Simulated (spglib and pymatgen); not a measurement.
Space group I-42m (No. 121); a = b = 5.9234 Å, c = 11.8668 Å, α = β = γ = 90.00°

| atom | site | symmetry | x | y | z |
|---|---|---|---|---|---|
| Cd | 4d | -4.. | 0.0000 | 0.5000 | 0.2500 |
| Ga | 2b | -42m | 0.0000 | 0.0000 | 0.5000 |
| Cu | 2a | -42m | 0.0000 | 0.0000 | 0.0000 |
| Se | 8i | ..m | 0.2496 | 0.2496 | 0.3896 |

Problem. What layers does a cut along (110) meet, and what is the surface unit cell?

Solution. Surface mesh 7.263 Å × 7.263 Å, angle 109.6°, area 49.70 Å². The stacking repeats (up to a lateral shift) every 4.188 Å. Layers (atoms within 0.1 Å grouped), per mesh:

```csv
layer,height (Å),atoms,gap to next (Å)
1,0.00,Cu Ga Se2,2.09
2,2.09,Se2 Cd2,2.09
```

The structure is the DFT-relaxed one (GGA, GGA+U or r2SCAN) of Materials Project entry mp-1227001. (spglib and pymatgen; tolerance 0.01 Å.)
